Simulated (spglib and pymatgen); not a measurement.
## Ba(ZnGe)₂: a form to analyse

Ba(ZnGe)₂: tetragonal, a = 4.5474 Å, b = 4.5474 Å, c = 10.5055 Å, α = 90.00°, β = 90.00°, γ = 90.00°.

Q: Compute d for (321) and (322) and their interplanar angle.

A: d(321) = 1.252 Å, d(322) = 1.226 Å, angle between normals 6.7°; both lie in the zone [2 -3 0].

Q: Give the spacings of the planes (-1 2 2) and (012) and the angle between them.

A: d(-1 2 2) = 1.896 Å, d(012) = 3.438 Å, angle between normals 29.9°; both lie in the zone [2 2 -1].

Q: Compute d for (-2 1 3) and (0 2 -1) and their interplanar angle.

A: d(-2 1 3) = 1.759 Å, d(0 2 -1) = 2.222 Å, angle between normals 74.2°; both lie in the zone [-7 -2 -4].

The structure is the DFT-relaxed one (GGA, GGA+U or r2SCAN) of Materials Project entry mp-1206924. (spglib and pymatgen; tolerance 0.01 Å.)
